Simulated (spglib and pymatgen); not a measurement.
```cif
data_Se32Si8Tl32
_chemical_formula_sum 'Tl32 Si8 Se32'
_space_group_name_H-M_alt 'C2/c'
_space_group_IT_number 15
_space_group_name_Hall '-C 2yc'
_cell_length_a 11.89356
_cell_length_b 7.39396
_cell_length_c 25.10411
_cell_angle_alpha 90.000
_cell_angle_beta 99.768
_cell_angle_gamma 90.000
loop_
_space_group_symop_operation_xyz
  'x, y, z'
  '-x, -y, -z'
  '-x, y, -z+1/2'
  'x, -y, z+1/2'
  'x+1/2, y+1/2, z'
  '-x+1/2, -y+1/2, -z'
  '-x+1/2, y+1/2, -z+1/2'
  'x+1/2, -y+1/2, z+1/2'
loop_
_atom_site_label
_atom_site_type_symbol
_atom_site_symmetry_multiplicity
_atom_site_Wyckoff_symbol
_atom_site_fract_x
_atom_site_fract_y
_atom_site_fract_z
_atom_site_occupancy
Tl1 Tl 4 e 0.00000 0.17120 0.25000 1
Tl2 Tl 4 a 0.00000 0.00000 0.00000 1
Tl3 Tl 8 f 0.19440 0.13710 0.66420 1
Tl4 Tl 8 f 0.38850 0.28540 0.17640 1
Tl5 Tl 8 f 0.18850 0.53730 0.00010 1
Si1 Si 8 f 0.06380 0.37740 0.12340 1
Se1 Se 8 f 0.14780 0.45330 0.20870 1
Se2 Se 8 f 0.09450 0.20040 0.38190 1
Se3 Se 8 f 0.01780 0.64320 0.07730 1
Se4 Se 8 f 0.19340 0.22430 0.08290 1
```

Task: Decompose the zone-centre vibrations into irreducible representations and say which are IR or Raman active.

Result: Point group 2/m, 36 atoms in the primitive cell, 108 modes. Γ = 25Ag + 26Bg + 28Au + 29Bu. Acoustic: Au + 2Bu. IR active: 27Au + 27Bu. Raman active: 25Ag + 26Bg. Silent: none. (Labels as in phonopy's character tables, standard setting.)

Structure: Materials Project mp-28334, relaxed with DFT. By spglib and pymatgen, symprec 0.01 Å.
